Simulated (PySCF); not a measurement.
Gas-phase reaction: 3 BH2Cl ⇌ BCl3 + B2H6

Method: PySCF energies (xtb for GFN2) plus ideal-gas RRHO corrections (1 bar). † marks an energy on the PBE0/def2-TZVP geometry and frequencies; other levels use their own. MP2 freezes the core. All species are closed-shell singlets. BH2Cl: computed as isolated molecules; such fragments, hydroxides, amides, oligomers or adducts are transient or little studied in the gas. MP2 isn't extrapolated to the basis-set limit; its ΔH°(298 K) is -132.3 kJ in def2-SVP and -135.2 kJ in def2-TZVPP. The harmonic model lacks anharmonicity and excited electronic states, which grow with temperature; levels with a mode under 35 cm⁻¹ are left out.

```tsv
level	ΔE electronic, kJ	ΔH°(298 K), kJ	ΔS°(298 K), J/K	ΔG°(600 K), kJ
BLYP/def2-TZVP†	-113	-99	-181	10
GFN2-xTB	21	26	-174	130
HF/def2-TZVP†	-45	-31	-181	77
MP2/def2-TZVPP†	-149	-135	-181	-27
PBE/def2-SVP	-177	-165	-179	-58
```
ΔH° is lowest at PBE/def2-SVP and highest at GFN2-xTB. No reference value is set beside these.
